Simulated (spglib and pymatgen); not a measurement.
This cell was written in a non-standard basis with a shifted origin.

```
TlIn
1.0
    1.38642     0.25901     5.74269
   -0.92038     3.03691    -4.98977
   -1.77296    -1.01690     5.54890
In Tl
1 1
Direct
  0.11420   0.05049   0.23818
  0.61420   0.55049   0.73818
```

Determine the space group and list the independent atoms.

Trigonal, point group -3m, Pearson symbol hR2; the primitive cell holds 2 atoms. Sites, in one of the equivalent choices of origin:

Space group R-3m, hexagonal axes (No. 166); a = 3.413 Å, b = 3.413 Å, c = 16.726 Å, α = 90.00°, β = 90.00°, γ = 120.00°

```
atom  site  symmetry       x       y       z
----  ----  --------  ------  ------  ------
Tl      3b       -3m  0.0000  0.0000  0.5000
In      3a       -3m  0.0000  0.0000  0.0000
```

The structure is the DFT-relaxed one (GGA, GGA+U or r2SCAN) of Materials Project entry mp-1216527. (spglib and pymatgen; tolerance 0.01 Å.)
